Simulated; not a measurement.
Input:

Input for the program:
```yaml
crystal:
  periodic: [false, false, false]
  atoms:
    - {symbol: Al, position_ang: [-0.00308315, -0.00533232, -0.01871725]}
    - {symbol: H, position_ang: [0.25598763, -1.50521974, 0.06651837]}
    - {symbol: H, position_ang: [-0.26175319, 1.49479473, -0.10379273]}
basis:
  gaussian:
    orbitals: def2-TZVP
hamiltonian:
  xc: b3lyp
  dispersion: d3bj
total_charge: 1
relax: {f_tol: 0.002, max_steps: 150}
```

Problem. Which total energy does the run end on?

Solution. -243.32938 Eh (B3LYP-D3(BJ)/def2-TZVP). The basis has 49 functions.
